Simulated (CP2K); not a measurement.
# How far to go with the k-point mesh: TlI (P4mm, 2 atoms in the cell)

```
CELL_PARAMETERS angstrom
      4.25940     0.00000     0.00000
      0.00000     4.25940     0.00000
      0.00000     0.00000     4.25940
ATOMIC_POSITIONS crystal
  Tl 0.00000 0.00000 0.01174
  I  0.50000 0.50000 0.50000
```

Level of theory: LDA (Pade form), GPW, DZVP-MOLOPT-SR-GTH basis, GTH-PADE potentials (GTH_POTENTIALS) run with CP2K.

Base settings: CUTOFF = 500 Ry; REL_CUTOFF = 50 Ry; KPOINTS/SCHEME = MONKHORST-PACK 4 4 4; GAMMA_CENTERED = T; XC_FUNCTIONAL = PADE; Tl/BASIS_SET = DZVP-MOLOPT-SR-GTH-q13; Tl/POTENTIAL = GTH-PADE-q13; I/BASIS_SET = DZVP-MOLOPT-SR-GTH-q7; I/POTENTIAL = GTH-PADE-q7; METHOD = GPW.

Moved along: GAMMA_CENTERED.

The second cell is the first with its lattice scaled by 0.98.

Only quantities that move along the ladder and can be compared are tabulated.

The starting cell comes from a database of computed structures (which also holds hypothetical and non-ambient phases and stackings), without a prior relaxation at this level. Its lattice was rescaled by up to half a per cent. One atom was moved a little off its site on purpose. Spin-orbit coupling is off. Values carry the incompleteness of an atom-centred basis.

| KPOINTS/SCHEME | free energy less the last step's (meV/atom) | energy of the compressed cell less the first (meV/atom) | pressure (GPa) | largest difference of a force vector from the last step's (eV/Å) | gap on the mesh (eV) |
|---|---|---|---|---|---|
| MONKHORST-PACK 2 2 2 | 328.00 | 26.61 | 1.02 | 0.089 | 1.386 |
| MONKHORST-PACK 3 3 3 | 14.42 | -27.52 | -2.41 | 0.001 | 2.977 |
| MONKHORST-PACK 4 4 4 | 10.21 | -24.72 | -2.25 | 0.003 | 1.701 |
| MONKHORST-PACK 5 5 5 | 1.20 | -27.13 | -2.40 | 0.000 | 2.107 |
| MONKHORST-PACK 6 6 6 | 0.64 | -27.01 | -2.39 | 0.000 | 1.581 |
| MONKHORST-PACK 7 7 7 | 0.13 | -27.20 | -2.40 | 0.000 | 1.877 |
| MONKHORST-PACK 8 8 8 | 0.07 | -27.19 | -2.40 | 0.000 | 1.626 |
| MONKHORST-PACK 9 9 9 | 0.02 | -27.21 | -2.40 | 0.000 | 1.799 |
| MONKHORST-PACK 10 10 10 | 0.01 | -27.21 | -2.40 | 0.000 | 1.623 |
| MONKHORST-PACK 11 11 11 | 0.00 | -27.21 | -2.41 | 0.000 | 1.689 |
| MONKHORST-PACK 12 12 12 | 0.00 | -27.21 | -2.41 | 0.000 | 1.583 |
| MONKHORST-PACK 14 14 14 | 0.00 | -27.21 | -2.41 | 0.000 | 1.599 |
| MONKHORST-PACK 15 15 15 | 0.00 | -27.21 | -2.41 | 0.000 | 1.656 |
| MONKHORST-PACK 17 17 17 | 0.00 | -27.21 | -2.41 | 0.000 | 1.624 |

Coarsest KPOINTS/SCHEME that holds the forces within 0.02 eV/Å of the last step, with all finer ones: MONKHORST-PACK 3 3 3; the step before is off by 0.089 eV/Å.

Coarsest KPOINTS/SCHEME that holds the pressure within 0.2 GPa of the last step, with all finer ones: MONKHORST-PACK 3 3 3; the step before is off by 3.4 GPa.

The energy difference between the two cells stays within 1 meV/atom of the last step's from MONKHORST-PACK 5 5 5 on, the total only from MONKHORST-PACK 6 6 6 on: much of the error is common to both cells and cancels.

The gap on the mesh jumps up and down from mesh to mesh; it is no smooth measure of convergence.
